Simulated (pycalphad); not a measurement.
All values are pycalphad results on the COST 507 light-alloy database (1999) (1 atm), not direct measurements. The data set is of 1999 and partly superseded. Not assessed as a whole: an extrapolation from subsystems, which can miss ternary compounds. Phase fractions are per mole of atoms. Kinetics are ignored, which matters at the lower temperatures.

### Question
Give the equilibrium state of Al-19.54Cu-2.682Mg-0.7302Zn (wt.%) at 267 °C.

### Answer
fcc, fraction 0.691, with 0.33 Cu, 0.41 Mg, 1.2 Zn wt.%; ALCU_THETA, fraction 0.187, with 53.9 Cu, no Mg, no Zn wt.%; SPHASE, fraction 0.122, with 44.8 Cu, 17.1 Mg, no Zn wt.%.

### Question
Give the equilibrium state of Al-19.54Cu-2.682Mg-0.7302Zn (wt.%) at 107 °C.

### Answer
fcc, fraction 0.684, with 0.01 Cu, 0.04 Mg, 0.36 Zn wt.%; ALCU_THETA, fraction 0.184, with 54.1 Cu, no Mg, no Zn wt.%; SPHASE, fraction 0.128, with 44.8 Cu, 17.1 Mg, no Zn wt.%; LAVES_C14, fraction 0.004, with 1.7 Cu, 16.0 Mg, 80.8 Zn wt.%.

Database names, with the compositions (at.%) that they take in these runs: ALCU_THETA: Al 67 Cu 32; SPHASE: Al 50 Cu 25 Mg 25; LAVES_C14: Zn 60-63 Mg 33 Al 3 Cu 1. An entry "none" or "no" means that the model of the phase leaves that element out.
